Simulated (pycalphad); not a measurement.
Computed with pycalphad from the COST 507 light-alloy database (1999), at 1 atm. No gas phase is included, though pure Mn would boil below 2400 K. The database dates from 1999; later assessments differ in places, in temperatures and in the compounds included. Kinetics are ignored, which matters at the lower temperatures.

**Question.** How does the equilibrium phase assembly of Cr-49.5Mn (at.%) change on cooling from 2400 K to 500 K?

**Answer.** 
```json
[
 {"T (K)": "1863.8", "phases above": "liquid", "phases below": "bcc + liquid"},
 {"T (K)": "1711.1", "phases above": "bcc + liquid", "phases below": "bcc"},
 {"T (K)": "1162.4", "phases above": "bcc", "phases below": "bcc + CR3MN5"}
]
```
Changes were sought between steps of 50 K, so a narrower field can be missed.

Database names, with the compositions (at.%) that they take in these runs: CR3MN5: Mn 62 Cr 38.
